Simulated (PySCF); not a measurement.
Gas-phase reaction: 2 InCl + O = In₂O + Cl₂

Method: PySCF energies (xtb for GFN2) plus ideal-gas RRHO corrections (1 bar). † marks an energy on the PBE0/def2-TZVP geometry and frequencies; other levels use their own. MP2 freezes the core. Open shells (unrestricted): O (multiplicity 3); the rest are closed-shell singlets. GFN2 has no spin-polarisation term. Spin-orbit splitting is ignored; it lowers the true energy and changes the entropy of O. B3LYP is the form with VWN-RPA correlation. In: scalar-relativistic def2 core potential, no spin-orbit coupling. MP2 isn't extrapolated to the basis-set limit.

```tsv
level	ΔH°(298 K), kJ
B3LYP/def2-TZVP†	-116
BLYP/def2-TZVP†	-152
GFN2-xTB	…
HF/def2-TZVP†	152
M06-2X/def2-TZVP†	-119
MP2/def2-TZVPP†	…
PBE/def2-SVP	…
LDA/def2-TZVP†	-271
ωB97M-V/def2-TZVP†	…
ωB97X-V/def2-TZVP†	-123
```

Problem. Complete the blanks.

Solution. 
- GFN2-xTB, ΔH°(298 K), kJ: -513
- MP2/def2-TZVPP†, ΔH°(298 K), kJ: -151
- PBE/def2-SVP, ΔH°(298 K), kJ: -152
- ωB97M-V/def2-TZVP†, ΔH°(298 K), kJ: -126
